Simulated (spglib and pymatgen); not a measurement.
Pr$_{5}$Ga$_{3}$ structure problem

Space group P4/ncc, origin choice 1 (No. 130); a = 7.9346 Å, b = 7.9346 Å, c = 14.7111 Å, α = 90.00°, β = 90.00°, γ = 90.00°

| atom | site | symmetry | x | y | z |
|---|---|---|---|---|---|
| Pr | 16g | 1 | 0.3402 | 0.3135 | 0.1038 |
| Pr | 4c | 4.. | 0.0000 | 0.5000 | 0.2172 |
| Ga | 8f | ..2 | 0.1173 | 0.1173 | 0.2500 |
| Ga | 4c | 4.. | 0.0000 | 0.5000 | 0.0057 |

Primitive lattice vectors (Å):
```
 7.9346   0.0000   0.0000
 0.0000   7.9346   0.0000
 0.0000   0.0000  14.7111
```

Question: Give the reciprocal lattice vectors (with 2π) and the volume of the Brillouin zone.

Answer: rows in 1/Å:
```
0.7919  0.0000  0.0000
0.0000  0.7919  0.0000
0.0000  0.0000  0.4271
```

Zone volume 0.2678 Å⁻³.

Question: Reduce the Γ-centred 6×6×3 Monkhorst–Pack mesh by symmetry and time reversal: how many points are left?

Answer: 20 of 108.

Coordinates from mp-669594 of the Materials Project (computed, not measured). (spglib and pymatgen; tolerance 0.01 Å.)
